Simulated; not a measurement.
The gradient vanishes at this geometry of Al(Me)2(OH2).

```xyz
12

Al     0.3022     0.6174     0.3554
C      1.6943    -0.0708    -0.8659
H      1.3427    -0.9652    -1.3938
H      2.5913    -0.3537    -0.3046
H      2.0072     0.6612    -1.6159
C     -0.6924    -0.6782     1.4801
H     -1.0530    -1.5283     0.8866
H     -1.5496    -0.2432     2.0043
H     -0.0362    -1.0911     2.2536
O     -1.2561     0.9595    -0.9771
H     -2.1020     0.8200    -0.5337
H     -1.2485     1.8722    -1.2890
```
Charge 0, spin multiplicity 2.

Question: Minimum or saddle, according to PBE0/def2-TZVP, unrestricted as run?

Answer: Minimum. Modes (cm⁻¹): 73, 94, 107, 139, 150, 176, 310, 427, 501, 555, 574, 611 (the lowest ones). At this point <S²> = 0.75.
